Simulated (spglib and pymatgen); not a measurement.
## Ce(As3Ru)4: one structure

```yaml
crystal:
  lattice:
    - [-4.26539, 4.26539, 4.26539]
    - [4.26539, -4.26539, 4.26539]
    - [4.26539, 4.26539, -4.26539]
  atoms:
    - { symbol: Ce, position: [0.00000, 0.00000, 0.00000] }
    - { symbol: As, position: [0.49809, 0.34864, 0.14945] }
    - { symbol: As, position: [0.50191, 0.65136, 0.85055] }
    - { symbol: As, position: [0.19919, 0.34864, 0.85055] }
    - { symbol: As, position: [0.80081, 0.65136, 0.14945] }
    - { symbol: As, position: [0.14945, 0.49809, 0.34864] }
    - { symbol: As, position: [0.85055, 0.50191, 0.65136] }
    - { symbol: As, position: [0.85055, 0.19919, 0.34864] }
    - { symbol: As, position: [0.14945, 0.80081, 0.65136] }
    - { symbol: As, position: [0.34864, 0.14945, 0.49809] }
    - { symbol: As, position: [0.65136, 0.85055, 0.50191] }
    - { symbol: As, position: [0.34864, 0.85055, 0.19919] }
    - { symbol: As, position: [0.65136, 0.14945, 0.80081] }
    - { symbol: Ru, position: [0.50000, 0.50000, 0.50000] }
    - { symbol: Ru, position: [0.00000, 0.00000, 0.50000] }
    - { symbol: Ru, position: [0.50000, 0.00000, 0.00000] }
    - { symbol: Ru, position: [0.00000, 0.50000, 0.00000] }
```

Question: Compute the reciprocal basis b1, b2, b3 (a_i·b_j = 2π δ_ij).

Answer: rows in 1/Å:
```
0.0000  0.7365  0.7365
0.7365  0.0000  0.7365
0.7365  0.7365  0.0000
```

Zone volume 0.7991 Å⁻³.

Question: How many irreducible k-points remain of a Γ-centred 7×7×7 mesh, with time reversal?

Answer: 24 of 343.

The structure is the DFT-relaxed one (GGA, GGA+U or r2SCAN) of Materials Project entry mp-1021508. Analysis: spglib and pymatgen, 0.01 Å.
